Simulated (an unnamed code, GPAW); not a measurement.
# 1T-HfSeTe monolayer in an electric field

How does 1T-HfSeTe monolayer screen a perpendicular field?

Calculated with GPAW 26.7.0 and the unnamed code; unnamed-code plane waves; layer without images along its normal, relaxation of atoms and in-plane cell, in the first sound run; inputs show where later runs differ.

This is a report of a sequence of runs, with most program output left out.

**1. Set-up**

The cell holds 3 atoms: 1 Te, 1 Hf and 1 Se. Cell: a = 3.865 Å, b = 3.865 Å, c = 17.651 Å, α = 90.0°, β = 90.0°, γ = 120.0°. Vacuum lies along c.

**2. Relaxation**

The atoms are relaxed first, since the surface dipole, and with it the work function, follows the positions of the outer layers.

File input.yaml:

```yaml
crystal:
  lattice:
    - [3.865, 0.0, 0.0]
    - [-1.9325, 3.3471881856, 0.0]
    - [0.0, 0.0, 17.6505786945]
  atoms:
    - { symbol: Te, position: [0.6666666667, 0.3333333333, 0.3965875636] }
    - { symbol: Hf, position: [0.0, 0.0, 0.5080593062] }
    - { symbol: Se, position: [0.3333333333, 0.6666666667, 0.6034124364] }
  periodic: [true, true, false]
kpoints:
  mp_grid: { grid: [9, 9, 1] }
hamiltonian:
  xc: pbe
scf:
  occupations: { method: fermi_dirac, width: 0.05 }
relax:
  f_tol: 0.01
  max_steps: 90
  cell: {}
```

Run with:

```
$ dft run input.yaml --threads 4 --pin off --max-ram 8192MiB --backend cpu --events-out ev --progress --plain --runs-dir out
```

The job ended after 11 s (4 threads of AMD EPYC 9R14 (Zen 4), shared host; peak memory 0.86 GiB; 42 s of CPU time).

Step by step:

| step | energy less that of the first step (eV) | largest force component (eV/Å) | volume (Å³) |
| --- | --- | --- | --- |
| 1 | 0.0000 | 1.5878 | 402.35 |
| 2 | -0.2104 | 0.3594 | 400.43 |
| 3 | -0.2189 | 0.0334 | 402.97 |
| 4 | -0.2190 | 0.0039 | 403.04 |
| 5* | -0.2190 | 0.0039 | 403.04 |

Relaxation steps marked * repeat the geometry before them on a plane-wave basis chosen anew for their cell, so energy and pressure can jump there.

The run keeps the 6 symmetry operations that it works with, so distortions that break them were not tested.

| cell as run | before | after | change |
| --- | --- | --- | --- |
| a (Å) | 3.865 | 3.868 | +0.1 % |
| b (Å) | 3.865 | 3.868 | +0.1 % |

The atoms that moved most (Å, along periodic axes as changes of fractional coordinates times the final cell, across vacuum about the mean position):

| atom | dx | dy | dz | length |
| --- | --- | --- | --- | --- |
| Se3 | 0.000 | 0.000 | -0.169 | 0.169 |
| Te1 | 0.000 | 0.000 | 0.137 | 0.137 |
| Hf2 | 0.000 | 0.000 | 0.033 | 0.033 |

Final coordinates:

```cif
data_structure
_symmetry_space_group_name_H-M 'P 1'
_symmetry_Int_Tables_number 1
_cell_length_a 3.8683
_cell_length_b 3.8683
_cell_length_c 31.1012
_cell_angle_alpha 90.000
_cell_angle_beta 90.000
_cell_angle_gamma 120.000
_cell_volume 403.04
loop_
_atom_site_label
_atom_site_type_symbol
_atom_site_fract_x
_atom_site_fract_y
_atom_site_fract_z
_atom_site_occupancy
Te1 Te 0.66667 0.33333 0.22947 1
Hf2 Hf 0.00000 0.00000 0.28939 1
Se3 Se 0.33333 0.66667 0.33700 1
```

Numbers from this step:

```yaml
free_energy: -28173.6253 eV
smearing_term_ts: 0.006057 eV
symmetry_operations: 6
```

The relaxation lowered the energy of the cell by 0.219 eV.

**3. Plane waves, PBE**

The work function is the vacuum plateau of the electrostatic potential less the Fermi level; a dipole layer lets the two faces have plateaus of their own.

This step: GPAW, PAW setups; slab in vacuum (GPAW 26.7.0).

The cell differs from the one that the last finished run ended in (c 31.101 → 17.344 Å).

File run.py:

```python
import json
import numpy as np
from ase import Atoms
from gpaw import GPAW, PW

slab = Atoms(
    ['Te', 'Hf', 'Se'],
    positions=[
        [1.93414, 1.11668, 7.00000],
        [0.00000, 0.00000, 8.86363],
        [-0.00000, 2.23336, 10.34443]],
    cell=[[3.86829, -0.0, -0.0], [-1.93414, 3.35004, -0.0], [-0.0, -0.0, 17.3444]],
    pbc=[True, True, False])

slab.calc = GPAW(mode=PW(400), xc='PBE', kpts={'size': (9, 9, 1), 'gamma': True},
                 occupations={'name': 'fermi-dirac', 'width': 0.05}, nbands='140%',
                 convergence={'density': 1e-05}, maxiter=200,
                 poissonsolver={'dipolelayer': 'xy'},
                 symmetry={'tolerance': 1e-3}, txt='slab.txt')
result = {}
energy = slab.get_potential_energy()
fermi = slab.calc.get_fermi_level()
v = slab.calc.get_electrostatic_potential().mean((0, 1)) - fermi
n = slab.calc.get_pseudo_density().mean((0, 1))
L = slab.cell[2, 2]
z = np.arange(len(v)) * L / len(v)
low, high = slab.positions[:, 2].min(), slab.positions[:, 2].max()
below, above = np.interp([low - 4.8, high + 4.8], z, v)
slopes = [np.interp(x, z, np.gradient(v, z)) for x in (low - 4.8, high + 4.8)]
eps = np.array([[slab.calc.get_eigenvalues(k, s) for k in range(len(slab.calc.get_ibz_k_points()))]
                for s in range(slab.calc.get_number_of_spins())]) - fermi
top, bottom = eps[eps < 0].max(), eps[eps > 0].min()
dipole = slab.get_dipole_moment()[2]
print(f'energy {energy:.4f} eV, Fermi level {fermi:.4f} eV, dipole {dipole:.5f} e A')
print(f'potential 4.8 A off the faces, from the Fermi level: lower {below:.4f} eV, upper {above:.4f} eV')
print(f'slope of the potential there: lower {slopes[0]:.5f}, upper {slopes[1]:.5f} eV/A')
print(f'nearest levels on the mesh: {top:.4f} and {bottom:.4f} eV')
print('magnetic moment', round(slab.get_magnetic_moment(), 3))
result.update(energy=energy, fermi=fermi, dipole=dipole, below=below, above=above, slopes=slopes, edges=[top, bottom],
              z=z.tolist(), v=v.tolist(), n=n.tolist(), positions=slab.positions.tolist(),
              forces=slab.get_forces(apply_constraint=False).tolist(), moments=slab.get_magnetic_moments().tolist())
json.dump(result, open('result.json', 'w'))
```

Run with:

```
$ OMP_NUM_THREADS=1 OPENBLAS_NUM_THREADS=1 python run.py
```

This step gave:

```yaml
dipole_along_the_normal: -0.002354 e·Å
levels_nearest_the_fermi_level_on_the_mesh: -0.3648, 0.04864 eV from the Fermi level
upper_work_function: 4.781 eV
lower_work_function: 4.752 eV
```

Electrostatic potential energy of an electron (without an applied field's), less the Fermi level, planar mean against z:

| z (Å) | electrostatic potential energy of an electron (without an applied field's), less the Fermi level, planar mean (eV) |
| --- | --- |
| 0.0 | 4.77 |
| 0.5 | 4.75 |
| 1.0 | 4.75 |
| 1.5 | 4.75 |
| 2.0 | 4.75 |
| 2.5 | 4.75 |
| 3.0 | 4.75 |
| 3.5 | 4.75 |
| 4.0 | 4.74 |
| 4.5 | 4.71 |
| 5.0 | 4.56 |
| 5.5 | 3.95 |
| 6.0 | 1.53 |
| 6.5 | -6.70 |
| 7.0 | -16.4 |
| 7.5 | -8.11 |
| 8.0 | -3.95 |
| 8.5 | -11.0 |
| 9.0 | -15.0 |
| 9.5 | -7.45 |
| 10.0 | -10.1 |
| 10.5 | -12.6 |
| 11.0 | -0.757 |
| 11.5 | 3.51 |
| 12.0 | 4.51 |
| 12.5 | 4.72 |
| 13.0 | 4.77 |
| 13.5 | 4.78 |
| 14.0 | 4.78 |
| 14.5 | 4.78 |
| 15.0 | 4.78 |
| 15.5 | 4.78 |
| 16.0 | 4.78 |
| 16.5 | 4.78 |
| 17.0 | 4.78 |

Table of pseudo valence density, planar mean by z:

| z (Å) | pseudo valence density, planar mean (e/Å³) |
| --- | --- |
| 0.00 | 0 |
| 0.43 | 0 |
| 0.86 | 0 |
| 1.28 | 0 |
| 1.93 | 1.6e-6 |
| 2.36 | 4.9e-6 |
| 2.78 | 1.6e-5 |
| 3.21 | 5.3e-5 |
| 3.64 | 1.8e-4 |
| 4.07 | 6.0e-4 |
| 4.71 | 0.00376 |
| 5.14 | 0.0128 |
| 5.57 | 0.0421 |
| 6.00 | 0.124 |
| 6.42 | 0.249 |
| 6.85 | 0.128 |
| 7.49 | 0.306 |
| 7.92 | 0.282 |
| 8.35 | 0.407 |
| 8.78 | 0.794 |
| 9.21 | 0.592 |
| 9.64 | 0.380 |
| 10.28 | 0.198 |
| 10.71 | 0.295 |
| 11.13 | 0.164 |
| 11.56 | 0.0523 |
| 11.99 | 0.0145 |
| 12.42 | 0.00390 |
| 13.06 | 5.5e-4 |
| 13.49 | 1.5e-4 |
| 13.92 | 4.1e-5 |
| 14.35 | 1.1e-5 |
| 14.77 | 2.7e-6 |
| 15.20 | 0 |
| 15.85 | 0 |
| 16.27 | 0 |
| 16.70 | 0 |
| 17.13 | 0 |

The potential is flat to 1.6e-4 eV/Å where it is read, so the vacuum is wide enough. The geometry is the other program's minimum; here the largest force on a free atom is 0.032 eV/Å.

**4. Field on**

A uniform field along the normal polarises the slab; the atoms stay fixed, so this is the electronic response alone.

Changes to run.py since step 3:

```diff
@@ -4,2 +4,3 @@
 from gpaw import GPAW, PW
+from gpaw.external import ConstantElectricField
 
@@ -18,2 +19,3 @@
                  poissonsolver={'dipolelayer': 'xy'},
+                 external=ConstantElectricField(-0.2, [0, 0, 1]),
                  symmetry={'tolerance': 1e-3}, txt='slab.txt')
```

Numbers from this step:

| Property | Result |
| --- | --- |
| dipole along the normal | -0.08243 e·Å |
| levels nearest the Fermi level on the mesh | -0.3553, 0.04731 eV from the Fermi level |
| potential below the slab, the applied field's own ramp left out | 4.174 eV from the Fermi level |
| potential above the slab, the applied field's own ramp left out | 5.325 eV from the Fermi level |

Electrostatic potential energy of an electron (without an applied field's), less the Fermi level, planar mean against z:

z (Å), electrostatic potential energy of an electron (without an applied field's), less the Fermi level, planar mean (eV) and a bar from the least value:
```
      0.0        4.7 #############################
      0.5        4.2 ############################
      1.0        4.2 ############################
      1.5        4.2 ############################
      2.0        4.2 ############################
      2.5        4.2 ############################
      3.0        4.2 ############################
      3.5        4.2 ############################
      4.0        4.2 ############################
      4.5        4.1 ############################
      5.0        4.0 ############################
      5.5        3.4 ###########################
      6.0        1.0 ########################
      6.5       -7.1 #############
      7.0      -16.7 
      7.5       -8.3 ###########
      8.0       -4.1 #################
      8.5      -11.0 ########
      9.0      -14.9 ##
      9.5       -7.3 #############
     10.0       -9.8 #########
     10.5      -12.3 ######
     11.0       -0.3 ######################
     11.5        4.0 ############################
     12.0        5.0 ##############################
     12.5        5.3 ##############################
     13.0        5.3 ##############################
     13.5        5.3 ##############################
     14.0        5.3 ##############################
     14.5        5.3 ##############################
     15.0        5.3 ##############################
     15.5        5.3 ##############################
     16.0        5.3 ##############################
     16.5        5.3 ##############################
     17.0        5.2 ##############################
```

Force by atom:

| atom | x (eV/Å) | y (eV/Å) | z (eV/Å) | size |
| --- | --- | --- | --- | --- |
| Te1 | 0.0000 | 0.0000 | 0.0373 | 0.0373 |
| Hf2 | 0.0000 | 0.0000 | -0.0780 | 0.0780 |
| Se3 | 0.0000 | 0.0000 | 0.0408 | 0.0408 |

The dipole is now -0.0824 e Å, against -0.0024 in the run without a field.

**5. In a field**

Changes to run.py since step 4:

```diff
@@ -19,3 +19,3 @@
                  poissonsolver={'dipolelayer': 'xy'},
-                 external=ConstantElectricField(-0.2, [0, 0, 1]),
+                 external=ConstantElectricField(-0.1, [0, 0, 1]),
                  symmetry={'tolerance': 1e-3}, txt='slab.txt')
```

This step gave:

| Quantity | Value |
| --- | --- |
| dipole along the normal | -0.04226 e·Å |
| levels nearest the Fermi level on the mesh | -0.3600, 0.04795 eV from the Fermi level |
| potential below the slab, the applied field's own ramp left out | 4.462 eV from the Fermi level |
| potential above the slab, the applied field's own ramp left out | 5.052 eV from the Fermi level |

Table of electrostatic potential energy of an electron (without an applied field's), less the Fermi level, planar mean by z:

| z (Å) | electrostatic potential energy of an electron (without an applied field's), less the Fermi level, planar mean (eV) |
| --- | --- |
| 0 | 4.76 |
| 1 | 4.46 |
| 2 | 4.46 |
| 3 | 4.46 |
| 4 | 4.45 |
| 5 | 4.28 |
| 6 | 1.29 |
| 7 | -16.5 |
| 8 | -4.01 |
| 9 | -14.9 |
| 10 | -9.95 |
| 11 | -0.540 |
| 12 | 4.77 |
| 13 | 5.04 |
| 14 | 5.05 |
| 15 | 5.05 |
| 16 | 5.05 |
| 17 | 5.01 |

Force by atom:

| atom | x (eV/Å) | y (eV/Å) | z (eV/Å) | size |
| --- | --- | --- | --- | --- |
| Te1 | 0.0000 | 0.0000 | 0.0310 | 0.0310 |
| Hf2 | 0.0000 | 0.0000 | -0.0549 | 0.0549 |
| Se3 | 0.0000 | 0.0000 | 0.0240 | 0.0240 |

The dipole is now -0.0423 e Å, against -0.0024 in the run without a field.

**6. Field on**

Changes to run.py since step 5:

```diff
@@ -19,3 +19,3 @@
                  poissonsolver={'dipolelayer': 'xy'},
-                 external=ConstantElectricField(-0.1, [0, 0, 1]),
+                 external=ConstantElectricField(-0.05, [0, 0, 1]),
                  symmetry={'tolerance': 1e-3}, txt='slab.txt')
```

Table of electrostatic potential energy of an electron (without an applied field's), less the Fermi level, planar mean by z:

| z (Å) | electrostatic potential energy of an electron (without an applied field's), less the Fermi level, planar mean (eV) |
| --- | --- |
| 0.0 | 4.76 |
| 0.5 | 4.61 |
| 1.0 | 4.61 |
| 1.5 | 4.61 |
| 2.0 | 4.61 |
| 2.5 | 4.61 |
| 3.0 | 4.61 |
| 3.5 | 4.60 |
| 4.0 | 4.60 |
| 4.5 | 4.56 |
| 5.0 | 4.42 |
| 5.5 | 3.81 |
| 6.0 | 1.41 |
| 6.5 | -6.80 |
| 7.0 | -16.5 |
| 7.5 | -8.16 |
| 8.0 | -3.98 |
| 8.5 | -11.0 |
| 9.0 | -14.9 |
| 9.5 | -7.41 |
| 10.0 | -10.0 |
| 10.5 | -12.5 |
| 11.0 | -0.648 |
| 11.5 | 3.63 |
| 12.0 | 4.64 |
| 12.5 | 4.85 |
| 13.0 | 4.90 |
| 13.5 | 4.91 |
| 14.0 | 4.92 |
| 14.5 | 4.92 |
| 15.0 | 4.92 |
| 15.5 | 4.92 |
| 16.0 | 4.92 |
| 16.5 | 4.92 |
| 17.0 | 4.90 |

**7. Field on**

Changes to run.py since step 6:

```diff
@@ -19,3 +19,3 @@
                  poissonsolver={'dipolelayer': 'xy'},
-                 external=ConstantElectricField(-0.05, [0, 0, 1]),
+                 external=ConstantElectricField(0.05, [0, 0, 1]),
                  symmetry={'tolerance': 1e-3}, txt='slab.txt')
```

**8. In a field**

Changes to run.py since step 7:

```diff
@@ -19,3 +19,3 @@
                  poissonsolver={'dipolelayer': 'xy'},
-                 external=ConstantElectricField(0.05, [0, 0, 1]),
+                 external=ConstantElectricField(0.1, [0, 0, 1]),
                  symmetry={'tolerance': 1e-3}, txt='slab.txt')
```

Table of electrostatic potential energy of an electron (without an applied field's), less the Fermi level, planar mean by z:

z (Å), electrostatic potential energy of an electron (without an applied field's), less the Fermi level, planar mean (eV) and a bar from the least value:
```
      0.0        4.8 ##############################
      0.5        5.0 ##############################
      1.0        5.0 ##############################
      1.5        5.0 ##############################
      2.0        5.0 ##############################
      2.5        5.0 ##############################
      3.0        5.0 ##############################
      3.5        5.0 ##############################
      4.0        5.0 ##############################
      4.5        5.0 ##############################
      5.0        4.8 ##############################
      5.5        4.2 #############################
      6.0        1.8 #########################
      6.5       -6.5 ##############
      7.0      -16.2 
      7.5       -8.0 ############
      8.0       -3.9 #################
      8.5      -11.0 #######
      9.0      -15.0 ##
      9.5       -7.5 ############
     10.0      -10.2 ########
     10.5      -12.8 #####
     11.0       -1.0 ######################
     11.5        3.3 ###########################
     12.0        4.2 #############################
     12.5        4.5 #############################
     13.0        4.5 #############################
     13.5        4.5 #############################
     14.0        4.5 #############################
     14.5        4.5 #############################
     15.0        4.5 #############################
     15.5        4.5 #############################
     16.0        4.5 #############################
     16.5        4.5 #############################
     17.0        4.5 #############################
```

The dipole is now 0.0381 e Å, against -0.0024 in the run without a field.

**9. Field on**

Changes to run.py since step 8:

```diff
@@ -19,3 +19,3 @@
                  poissonsolver={'dipolelayer': 'xy'},
-                 external=ConstantElectricField(0.1, [0, 0, 1]),
+                 external=ConstantElectricField(0.2, [0, 0, 1]),
                  symmetry={'tolerance': 1e-3}, txt='slab.txt')
```

Table of electrostatic potential energy of an electron (without an applied field's), less the Fermi level, planar mean by z:

| z (Å) | electrostatic potential energy of an electron (without an applied field's), less the Fermi level, planar mean (eV) |
| --- | --- |
| 0 | 4.79 |
| 1 | 5.34 |
| 2 | 5.34 |
| 3 | 5.34 |
| 4 | 5.32 |
| 5 | 5.13 |
| 6 | 2.02 |
| 7 | -16.1 |
| 8 | -3.83 |
| 9 | -15.0 |
| 10 | -10.3 |
| 11 | -1.19 |
| 12 | 3.99 |
| 13 | 4.23 |
| 14 | 4.24 |
| 15 | 4.24 |
| 16 | 4.24 |
| 17 | 4.32 |

The dipole is now 0.0783 e Å, against -0.0024 in the run without a field.

**10. In a field**

Changes to run.py since step 9:

```diff
@@ -19,3 +19,3 @@
                  poissonsolver={'dipolelayer': 'xy'},
-                 external=ConstantElectricField(0.2, [0, 0, 1]),
+                 external=ConstantElectricField(0.3, [0, 0, 1]),
                  symmetry={'tolerance': 1e-3}, txt='slab.txt')
```

The dipole is now 0.119 e Å, against -0.0024 in the run without a field.

**11. The series**

The members are put on one axis.

This step: induced dipole against applied field (GPAW 26.7.0).

Dipole along the normal against field:

| field (V/Å) | dipole along the normal (e·Å) |
| --- | --- |
| -0.200 | -0.0824 |
| -0.100 | -0.0423 |
| -0.050 | -0.0222 |
| 0.000 | -0.00235 |
| 0.050 | 0.0180 |
| 0.100 | 0.0381 |
| 0.200 | 0.0783 |
| 0.300 | 0.119 |

**12. A changed run**

One more run, with changed settings.

This step: GPAW, PAW setups; slab in vacuum (GPAW 26.7.0).

Changes to run.py since step 10:

```diff
@@ -4,3 +4,2 @@
 from gpaw import GPAW, PW
-from gpaw.external import ConstantElectricField
 
@@ -16,6 +15,5 @@
 slab.calc = GPAW(mode=PW(400), xc='PBE', kpts={'size': (9, 9, 1), 'gamma': True},
-                 occupations={'name': 'fermi-dirac', 'width': 0.05}, nbands='140%',
-                 convergence={'density': 1e-05}, maxiter=200,
+                 occupations={'name': 'fermi-dirac', 'width': 2.0}, nbands='140%',
+                 convergence={'density': 1e-05}, maxiter=75,
                  poissonsolver={'dipolelayer': 'xy'},
-                 external=ConstantElectricField(0.3, [0, 0, 1]),
                  symmetry={'tolerance': 1e-3}, txt='slab.txt')
```

The run finished. A setting was moved off its sound value on purpose, so it serves as a test and not as the result.

The fault put into the input: a smearing of electronvolts (width = 2.0).

**13. What came out**

```
work function, upper and lower face            : 4.781 and 4.752 eV
dipole along the normal                        : -0.00235 e Å
induced dipole per field                       : 0.402 e Å per V/Å
out-of-plane polarisability per area, α/(ε0 A) : 5.61 Å
```

In words: The field induces 0.402 e Å per V/Å, a polarisable thickness α/(ε0 A) of 5.61 Å beside 3.34 Å between the outermost nuclei. A perfect conductor would give the distance between its two image planes; a dielectric of thickness t gives t(1 - 1/ε). The induced dipole is linear in the field over this range. The small printed dipole stands for a step of 33 meV from the lower to the upper face, and the probes find 29 meV; values this small are near the numerical noise of both. A level lies at the Fermi level, so the layer came out without a gap at this level of theory, however far the next level lies. The layer's cell and atoms come from the relaxation; spin-orbit coupling and temperature are left out.

[Logs are printed without paths, hosts, clocks, repeated set-up lines and the standing remarks that a program may print on its own settings, such as how far it seeks lower states.]

[Hosts, paths, dates, database ids (printed as entryN), source tags and the programs' standing remarks are cut or masked in the printed files.]
